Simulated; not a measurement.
# RbHPd (built on the sites of a database entry of LiHPd): a soft mode frozen in, part 3 of 3

Aim: this structure of RbHPd (built on the sites of a database entry of LiHPd) is to be tested for unstable modes, and one is followed downhill.

DFT PBEsol, scalar-relativistic, plane waves, PAW.

So far. Step 4 (The mode frozen in, largest atomic shift 0.45 Å): The run ends at a pressure of 2.62 GPa, with forces up to 0.11 eV/Å. Step 5 (Energy along the mode, all amplitudes (two of the runs …): The lowest of the steps tried is at 0.45 Å, 25.8 meV/atom below the parent; the bottom of the well need not coincide with a step.

The structure was built from a prototype and need not be the compound's stable phase.

## (6) Relaxation from the frozen mode (continued)

The steps of the relaxation (22 of 35):

| step | energy less that of the first step (eV) | largest force component (eV/Å) | pressure (GPa) | volume (Å³) |
| --- | --- | --- | --- | --- |
| 1 | 0.0000 | 0.1124 | 2.62 | 95.89 |
| 3 | -0.4502 | 0.3102 | 0.52 | 104.37 |
| 4 | -0.5995 | 0.0394 | 0.58 | 108.08 |
| 6 | -0.6699 | 0.0098 | -0.17 | 111.18 |
| 7 | -0.6718 | 0.0077 | 0.01 | 110.77 |
| 9 | -0.6720 | 0.0043 | -0.08 | 111.16 |
| 11* | -0.7637 | 0.0033 | 1.26 | 110.95 |
| 12 | -0.8037 | 0.0230 | 0.88 | 112.85 |
| 14 | -0.9182 | 0.0071 | 0.53 | 116.86 |
| 16 | -0.9877 | 0.0281 | 0.02 | 119.26 |
| 17 | -0.9891 | 0.0141 | -0.08 | 119.63 |
| 19 | -0.9894 | 0.0026 | -0.04 | 119.56 |
| 20 | -0.9896 | 0.0015 | 0.03 | 119.29 |
| 22* | -1.0292 | 0.0037 | 0.50 | 119.44 |
| 24 | -1.0868 | 0.0118 | 0.22 | 122.49 |
| 25 | -1.1045 | 0.0395 | 0.32 | 124.19 |
| 27 | -1.1114 | 0.0062 | -0.01 | 126.69 |
| 29 | -1.1114 | 0.0001 | 0.00 | 126.82 |
| 30* | -1.1230 | 0.0009 | 0.14 | 126.82 |
| 32 | -1.1310 | 0.0063 | 0.08 | 130.43 |
| 33 | -1.1311 | 0.0010 | 0.01 | 131.88 |
| 35* | -1.1328 | 0.0002 | 0.00 | 132.07 |

Relaxation steps marked * repeat the geometry before them on a plane-wave basis chosen anew for their cell, so energy and pressure can jump there. Other such steps can lie between the rows shown. Relaxation steps 9, 18 were tried and not accepted.

The run keeps the 8 symmetry operations that it works with, so distortions that break them were not tested.

| cell as run | before | after | change |
| --- | --- | --- | --- |
| a (Å) | 2.969 | 5.101 | +71.8 % |
| b (Å) | 5.438 | 4.600 | -15.4 % |
| c (Å) | 5.938 | 5.628 | -5.2 % |
| volume (Å³/atom) | 15.98 | 22.01 | +37.7 % |

The atoms that moved most (Å, as changes of fractional coordinates times the final cell):

| atom | dx | dy | dz | length |
| --- | --- | --- | --- | --- |
| Rb1 | -0.881 | 0.000 | 0.000 | 0.881 |
| Rb2 | 0.881 | 0.000 | 0.000 | 0.881 |
| H4 | -0.765 | 0.000 | 0.000 | 0.765 |
| H3 | 0.765 | 0.000 | 0.000 | 0.765 |

The relaxed structure:

```xyz
6
Lattice="-5.1013 0.0000 0.0000 0.0000 0.0000 -4.6001 0.0000 -5.6279 0.0000" Properties=species:S:1:pos:R:3 pbc="T T T"
Rb   -3.4334   -1.4070   -2.3000
Rb   -1.6679   -4.2209   -2.3000
H    -1.0125   -1.4070    0.0000
H    -4.0888   -4.2209    0.0000
Pd   -5.1013    0.0000    0.0000
Pd   -5.1013   -2.8139    0.0000
```

This step gave:

| Property | Result |
| --- | --- |
| pressure | -2.71e-4 GPa |
| volume per atom | 22.01 Å³ |
| gap on the k-mesh | 0.7117 eV |

The distorted start has space group Pmma; the relaxation ends in Pmma.

## (7) The new phase in its own primitive cell

The relaxed structure is symmetrised, reduced to its primitive cell and relaxed tightly, as its phonons need.

File input.yaml:

```yaml
crystal:
  lattice:
    - [5.627869605, 0.0, 0.0]
    - [0.0, 4.6000783122, 0.0]
    - [0.0, 0.0, 5.10130359]
  atoms:
    - { symbol: Rb, position: [0.75, 0.5, 0.3269531405] }
    - { symbol: Rb, position: [0.25, 0.5, 0.6730468595] }
    - { symbol: H, position: [0.75, 0.0, 0.8015301549] }
    - { symbol: H, position: [0.25, 0.0, 0.1984698451] }
    - { symbol: Pd, position: [0.0, 0.0, 0.0] }
    - { symbol: Pd, position: [0.5, 0.0, 0.0] }
kpoints:
  mp_grid: { grid: [4, 6, 6] }
hamiltonian:
  xc: pbesol
scf:
  occupations: { method: fixed }
output:
  forces: true
  stress: true
  eigenvalues: true
relax:
  adjacent_minimum: "off"
  f_tol: 0.001
  max_steps: 60
  cell: { stress_tol: 0.01 }
```

Launch:

```
dft run input.yaml --threads 8 --pin off --max-ram 14336MiB --backend cpu --events-out ev --progress --plain --runs-dir out
```

Numbers of over 12 decimals in the logs are rounded to 6 here.

What it wrote:

```text
[...]
Crystal: 6 atoms, lattice volume = 132.066 Å³
Basis set: ecut = 420 eV, 2609 PW (Γ), exchange–correlation on 80×64×72 points (8 copies of the dense FFT grid, shifted against one another)
Bands: 34, of which v1, the nominal top of the filled ones, is band 28 counted from 1 (27 counted from 0)
Symmetry: 8 space group operations
[...]
k-points: 48 of 144
[...]
cell:  # Å, volume = 132.1146 Å³
    - [5.631218, 0.0, 0.0]
    - [0.0, 4.597479, 0.0]
    - [0.0, 0.0, 5.103036]
  atoms:
    - { symbol: Rb, position: [0.75, 0.5, 0.326980] }
    - { symbol: Rb, position: [0.25, 0.5, 0.673020] }
    - { symbol: H, position: [0.75, 0.0, 0.801880] }
    - { symbol: H, position: [0.25, 0.0, 0.198120] }
    - { symbol: Pd, position: [0.0, 0.0, 0.0] }
    - { symbol: Pd, position: [0.5, 0.0, 0.0] }
[key lines of the parts left out:]
SCF converged after 5 iterations
Free energy (F): -20279.169636 eV
Fermi energy:    6.495135 eV
P = ⅓ Tr σ = -0.0011 GPa (-0.011 kbar)
```

The job ended after 10 s (8 threads of Intel Xeon Platinum 8259CL at 2.50GHz (Skylake/Cascade Lake), shared host; peak memory 0.68 GiB).

Little changed from the start: no atom moved by 0.005 Å and no cell edge by 0.1 %.

Numbers from this step:

```
pressure           : -0.001117 GPa
gap on the k-mesh  : 0.7128 eV
volume per atom    : 22.02 Å³
direct gap on mesh : 0.7128 eV
```

The largest force component left is 0.022 meV/Å and the pressure is -0.001 GPa, within the tolerances set. The cell now holds 22.02 Å³/atom.

## (8) Modes of the new phase, k-mesh 4×6×6, occupations fixed

A relaxed structure may still be a saddle point, so its zone-centre modes are computed. The response to a homogeneous field gives the Born charges and the dielectric tensor.

File input.yaml:

```yaml
crystal:
  lattice:
    - [5.6312184363, 0.0, 0.0]
    - [0.0, 4.5974786283, 0.0]
    - [0.0, 0.0, 5.1030364909]
  atoms:
    - { symbol: Rb, position: [0.75, 0.5, 0.3269797315] }
    - { symbol: Rb, position: [0.25, 0.5, 0.6730202685] }
    - { symbol: H, position: [0.75, 0.0, 0.80187977] }
    - { symbol: H, position: [0.25, 0.0, 0.19812023] }
    - { symbol: Pd, position: [0.0, 0.0, 0.0] }
    - { symbol: Pd, position: [0.5, 0.0, 0.0] }
kpoints:
  mp_grid: { grid: [4, 6, 6] }
hamiltonian:
  xc: pbesol
scf:
  occupations: { method: fixed }
output:
  eigenvalues: true
phonons:
  method: dfpt
  dielectric: true
  rigid_motions: translations
```

What it wrote:

```text
[...]
Crystal: 6 atoms, lattice volume = 132.115 Å³
Basis set: ecut = 420 eV, 2609 PW (Γ), exchange–correlation on 80×64×72 points (8 copies of the dense FFT grid, shifted against one another)
Bands: 34, of which v1, the nominal top of the filled ones, is band 28 counted from 1 (27 counted from 0)
Symmetry: 8 space group operations
k-points: 76 of 144 (irreducible under 1 space group operation, time reversal used)
[...]
SCF iter   1: F=—  HF=-20279.169890 eV  |F-HF|=—  |Δ(HF+E_count)|=         —  Δρ=3.50e-3  dr2=1.43e-2  ethr=1.77e-3  ⟨swp⟩=4.7  Hψ=9238  notcnv=0  defer=290
[...]
SCF iter  10: F=-20279.169636 eV  HF=-20279.169636 eV  |F-HF|=2.55e-11  |Δ(HF+E_count)|=  2.29e-10  Δρ=9.16e-8  dr2=1.46e-11  ethr=1.00e-12  ⟨swp⟩=13.0  Hψ=16357  notcnv=0
SCF 1 converged in 10 iterations: F = -20279.169636 eV  dr2 = 1.46e-11
[...]
DFPT response loops at Γ: preconditioner auto → Resta (q_TF=auto, 2.365 Å⁻¹)  ε∞=9.2 (no band partly filled); β = 1.00, the filter's whole step (`scf.mixing.beta` (0.50) is not read by the response loops at its default; to damp them type it under 1.00, their step now; it binds the ground state too); Broyden in place of MSR1
── the response to a field inside a basis, on 10×12×10 k-points: an SCF that follows is theirs, and a resumed run solves both again ──
Bands: 29, of which v1, the nominal top of the filled ones, is band 28 counted from 1 (27 counted from 0)
k-points: 150 of 1200
[...]
Eigensolver: Dense (150 Hₖ)
SCF iter   1: F=—  HF=-20279.151229 eV  |F-HF|=—  |Δ(HF+E_count)|=         —  Δρ=2.27e-4  dr2=4.63e-5  ethr=1.00e-1
[...]
SCF iter   5: F=-20279.151231 eV  HF=-20279.151231 eV  |F-HF|=3.39e-9  |Δ(HF+E_count)|=   1.38e-8  Δρ=1.87e-6  dr2=5.93e-9  ethr=2.93e-10
SCF 1 converged in 5 iterations: F = -20279.151231 eV  dr2 = 5.93e-9
[...]
WARN: field response: ε∞ stands inside a basis, on 10×12×10 points; the force constants stand on the 4×6×6 k-mesh, whose period is 8.87 times the interband length at k = (0.0000, -0.5000, 0.0000), direct gap 0.713 eV, under 14: take them and everything formed from them as unconverged, and compare with a denser kpoints.mp_grid
SCF converged after 10 iterations
Free energy (F): -20279.169636 eV
[...]
Internal energy: -20279.169636 eV  (E = F + TS)
E sigma→0 (E₀):  -20279.169636 eV
Fermi energy:    6.495135 eV
[...]
--- Band table (eV; the first three rows and the last of 76) ---
  k-point 0: bands = [... 24 lower, 5.7570, 6.2099, 6.2546, 6.4892, 9.8193, 10.7631, 11.0761, 11.2131, ... 2 higher]
  k-point 1: bands = [... 24 lower, 5.7396, 6.2300, 6.2502, 6.4893, 9.2496, 10.7633, 11.1029, 11.1909, ... 2 higher]
  k-point 2: bands = [... 24 lower, 5.7058, 6.2410, 6.2753, 6.4895, 8.4641, 10.7616, 10.7710, 11.3123, ... 2 higher]
  k-point 75: bands = [... 24 lower, 5.8063, 5.8063, 6.1990, 6.1990, 9.5428, 9.5428, 9.5930, 9.5930, ... 2 higher]
--- Phonons (Γ-DFPT): 9 representative perturbations + reference, on 76 of 144 k-points (Σ response iterations 30) ---
  k mesh reduced under 1 symmetry operation, with k and −k counted as one. Each operation leaves every solved perturbation unchanged. A smaller set is not considered because the run solves the response to a homogeneous field
  ASR residual: 1.027e-4 → 0.000e0 eV/Å²; symmetrization residual: 1.738e-6 eV/Å²
  ASR residual per site (eV/Å²): 1.03e-4 1.03e-4 9.88e-6 9.88e-6 8.08e-6 8.08e-6
  Γ frequencies (cm⁻¹): 0.00 0.00 0.00 26.25 50.69 68.68 86.71 89.27 96.45 98.30 109.02 155.07 155.80 419.87 1205.61 1222.69 1289.83 1521.51
  ε∞ (high-frequency dielectric tensor):
        8.003687    -0.000000     0.000000
       -0.000000     6.156148    -0.000000
        0.000000    -0.000000     4.504954
  ε⁰ (static dielectric tensor: ions relaxed, cell fixed):
       30.822825    -0.000000    -0.000000
       -0.000000     8.771006     0.000000
       -0.000000     0.000000     8.194866
  ε⁰ − ε∞ (ionic part):
       22.819138    -0.000000    -0.000000
       -0.000000     2.614858     0.000000
       -0.000000     0.000000     3.689913
  softest optical mode at Γ: 26.25 cm⁻¹; the repairs (sum rule, projections) moved no ω² at Γ by more than (3.33 cm⁻¹)²
  Born effective charges Z* (e; rows j = field, columns β = displacement):
    site 0:
         0.96390    0.00000   -0.00000
        -0.00000    1.27106    0.00000
        -0.00000    0.00000    1.04717
    site 1:
         0.96390    0.00000   -0.00000
        -0.00000    1.27106    0.00000
        -0.00000    0.00000    1.04717
    site 2:
        -0.04593    0.00000    0.00000
         0.00000   -0.19031    0.00000
         0.00000    0.00000   -0.23211
    site 3:
        -0.04593   -0.00000    0.00000
         0.00000   -0.19031    0.00000
         0.00000    0.00000   -0.23211
    site 4:
        -0.91797   -0.00000   -0.46160
         0.00000   -1.08075   -0.00000
        -0.00110   -0.00000   -0.81506
    site 5:
        -0.91797   -0.00000    0.46160
        -0.00000   -1.08075   -0.00000
         0.00110   -0.00000   -0.81506
  Z* charge neutrality: 6.899e-3 e pre-enforcement
  solved inside a basis spanned on kpoints, on 10×12×10 k-points, its susceptibility summed on 12×14×12: ε∞ is read to err by 3.9e-2, Z* by 2.1e-2 e (field_mesh: kpoints solves on kpoints); Z* is corrected for what the basis lacks
  optical modes at Γ without the LO–TO term, one row a degenerate level:
      ω (cm⁻¹)  modes    IR ((D/Å)²/amu)
         26.25      1             0.9718
         50.69      1             0.0000
         68.68      1             1.0708
         86.71      1             0.0000
         89.27      1             0.0277
         96.45      1             0.0000
         98.30      1             1.4798
        109.02      1             0.0000
        155.07      1             0.0000
        155.80      1             0.0005
        419.87      1             1.5567
       1205.61      1             0.0000
       1222.69      1             2.2749
[...]
optical modes at Γ + LO–TO along q̂ = [1.0000, 0.0000, 0.0000]:
      ω (cm⁻¹)  modes    IR ((D/Å)²/amu)
[...]
optical modes at Γ + LO–TO along q̂ = [0.0000, 1.0000, 0.0000]:
      ω (cm⁻¹)  modes    IR ((D/Å)²/amu)
[...]
optical modes at Γ + LO–TO along q̂ = [0.0000, 0.0000, 1.0000]:
      ω (cm⁻¹)  modes    IR ((D/Å)²/amu)
[...]
89.27      1             0.0277
         92.37      1             1.0588
         96.45      1             0.0000
         98.30      1             1.4798
        109.02      1             0.0000
        155.07      1             0.0000
        155.81      1             0.0008
        419.87      1             1.5567
       1205.61      1             0.0000
       1226.03      1             2.2866
       1289.83      1             0.0564
       1521.51      1             0.0000
```

Elapsed: 1.9 min, on 8 threads; peak memory 1.8 GiB; 13 min of CPU time.

This step gave:

```yaml
sum_rule_residual_before_enforcement: 1.03e-4 eV/Å²
miss_of_the_charge_sum_rule: 0.006899 e
estimated_error_of_the_dielectric_tensor: 0.03949
estimated_error_of_the_born_charges: 0.02093 e
point_group: mmm
highest_optical_mode_at_the_zone_centre_no_lo_to_term: 1522 cm⁻¹
lowest_optical_zone_centre_mode: 26.25 cm⁻¹
mean_high_frequency_dielectric_constant: 6.222
largest_born_charge_third_of_the_trace: 1.094 e
mean_static_dielectric_constant: 15.93
top_of_the_zone_centre_spectrum_with_the_field: 1522 cm⁻¹
```

Patterns of degenerate modes are one choice out of their space. Modes at Γ, with each element's share of the kinetic energy:

| mode | frequency (cm⁻¹) | symmetry | Rb % | H % | Pd % |
| --- | --- | --- | --- | --- | --- |
| 1 | 0.0 | acoustic | 44 | 1 | 55 |
| 2 | 0.0 | acoustic | 44 | 1 | 55 |
| 3 | 0.0 | acoustic | 44 | 1 | 55 |
| 4 | 26.2 | B3u | 43 | 1 | 56 |
| 5 | 50.7 | B3g | 96 | 4 | 0 |
| 6 | 68.7 | B1u | 55 | 1 | 45 |
| 7 | 86.7 | Ag | 100 | 0 | 0 |
| 8 | 89.3 | B3u | 12 | 0 | 88 |
| 9 | 96.5 | Au | 0 | 0 | 100 |
| 10 | 98.3 | B2u | 56 | 0 | 44 |
| 11 | 109.0 | B2g | 100 | 0 | 0 |
| 12 | 155.1 | B3g | 4 | 96 | 0 |
| 13 | 155.8 | B1u | 1 | 1 | 98 |
| 14 | 419.9 | B2u | 0 | 99 | 1 |
| 15 | 1205.6 | Ag | 0 | 100 | 0 |
| 16 | 1222.7 | B1u | 0 | 98 | 2 |
| 17 | 1289.8 | B3u | 0 | 99 | 1 |
| 18 | 1521.5 | B2g | 0 | 100 | 0 |

Displacements in mode 4 (26.2 cm⁻¹), the largest set to 1:
```
Rb1  0.92  0.00  0.00
Rb2  0.92  0.00  0.00
H3  -1.00  0.00  0.00
H4  -1.00  0.00  0.00
Pd5 -0.73  0.00 -0.59
Pd6 -0.73  0.00  0.59
```

Displacements in mode 11 (109.0 cm⁻¹), the largest set to 1:
```
Rb1 -1.00  0.00  0.00
Rb2  1.00  0.00  0.00
H3   0.01  0.00  0.00
H4  -0.01  0.00  0.00
Pd5  0.00  0.00  0.00
Pd6  0.00  0.00  0.00
```

Optical modes at the zone centre, without and with the macroscopic field of the longitudinal modes; each column is sorted by frequency, so a row need not hold one and the same mode. Modes with and without the field, by row:

| rank among optical modes | no field (cm⁻¹) | q along (1, 0, 0) (cm⁻¹) | q along (0, 1, 0) (cm⁻¹) | q along (0, 0, 1) (cm⁻¹) |
| --- | --- | --- | --- | --- |
| 1 | 26.2 | 50.7 | 26.2 | 26.2 |
| 2 | 50.7 | 51.3 | 50.7 | 50.7 |
| 3 | 68.7 | 68.7 | 68.7 | 86.7 |
| 4 | 86.7 | 86.7 | 86.7 | 89.3 |
| 5 | 89.3 | 89.7 | 89.3 | 92.4 |
| 6 | 96.5 | 96.5 | 96.5 | 96.5 |
| 7 | 98.3 | 98.3 | 109 | 98.3 |
| 8 | 109 | 109 | 116 | 109 |
| 9 | 155.1 | 155.1 | 155.1 | 155.1 |
| 10 | 155.8 | 155.8 | 155.8 | 155.8 |
| 11 | 419.9 | 419.9 | 424.8 | 419.9 |
| 12 | 1206 | 1206 | 1206 | 1206 |
| 13 | 1223 | 1223 | 1223 | 1226 |
| 14 | 1290 | 1290 | 1290 | 1290 |
| 15 | 1522 | 1522 | 1522 | 1522 |

Born charge (rows field, columns displacement) (e), principal values of the symmetric part by kind of site:

| atom | atoms with these values | low | middle | high | mean |
| --- | --- | --- | --- | --- | --- |
| Rb1 | 2 | 0.96 | 1.05 | 1.27 | 1.09 |
| H3 | 2 | -0.23 | -0.19 | -0.05 | -0.16 |
| Pd5 | 2 | -1.10 | -1.08 | -0.63 | -0.94 |

In full for H3:

```
-0.05  0.00  0.00
 0.00 -0.19  0.00
 0.00  0.00 -0.23
```

High-frequency dielectric tensor:

```
8.00 0.00 0.00
0.00 6.16 0.00
0.00 0.00 4.50
```

Static dielectric tensor (ions relaxed, fixed cell):

```
30.82  0.00  0.00
 0.00  8.77  0.00
 0.00  0.00  8.19
```

Transverse modes. Lines of the infrared spectrum (strongest = 100):

| position (cm⁻¹) | relative intensity |
| --- | --- |
| 26 | 43 |
| 51 | 0.0 |
| 69 | 47 |
| 87 | 0.0 |
| 89 | 1.2 |
| 96 | 0.0 |
| 98 | 65 |
| 109 | 0.0 |
| 155 | 0.0 |
| 156 | 0.0 |
| 420 | 68 |
| 1206 | 0.0 |
| 1223 | 100 |
| 1290 | 2.5 |
| 1522 | 0.0 |

Before it was imposed, the acoustic sum rule was missed by 1.0e-4 eV/Å² and the charge sum rule by 0.0069 e. Small misses are needed for a sound result but don't prove that mesh and cutoff are converged. The lowest optical mode is real, 26.2 cm⁻¹.

The log warns of the k mesh: “the force constants stand on the 4×6×6 k-mesh, whose period is 8.87 times the interband length at k = (0.0000, -0.5000, 0.0000), direct gap 0.713 eV, under 14: take them and everything formed from them as unconverged”.

## (9) Summary of results

| Quantity | Value |
| --- | --- |
| unstable mode of the parent | q = (0, -0.5, 0), 615i cm⁻¹ |
| depth at the lowest point sampled | 25.8 meV/atom |
| largest atomic shift at that point | 0.45 Å |
| space group reached (within 0.01 Å) | Pmma |
| energy gained over the parent (first relaxation, on the mesh of the frozen mode) | 215 meV/atom |
| volume per atom, phase reached | 22.0 Å³ |
| gap on the k-mesh, phase reached | 0.713 eV |
| lowest optical zone-centre mode, phase reached | 26.2 cm⁻¹ |
| highest optical mode at the zone centre (no LO-TO term), phase reached | 1522 cm⁻¹ |

What this shows: Along this mode the structure falls into Pmma, 215 meV/atom below the parent. At the parent's cell the well is 25.79 meV/atom deep on the steps tried, with its lowest point at a shift of 0.45 Å. Relaxing atoms and cell changes the gain by +188.80 meV/atom against the lowest step (energies at zero smearing). Most of the total comes from this relaxation. The new phase has no imaginary mode at the zone centre of its cell; other wavevectors were not checked. Of the 2 patterns followed to their end from this parent, this one reaches the lowest energy. Each path keeps the symmetry of its pattern, so a lower phase may lie along a pattern not tried. With the field response the log warns that the k mesh is coarse for the force constants too, so the frequencies may not be converged. With no gap, or one that is small against the smearing, the frequencies hang on the k mesh and the smearing, most of all near Kohn anomalies. A phonon run warned that its eigensolver left some bands unconverged in a pass. The starting cell was built on a prototype and not taken from a measurement, so the phase need not exist.

[Logs are printed without paths, hosts, clocks, repeated set-up lines and the standing remarks that a program may print on its own settings, such as how far it seeks lower states.]

[Hosts, paths, dates, database ids (printed as entryN), source tags and the programs' standing remarks are cut or masked in the printed files.]
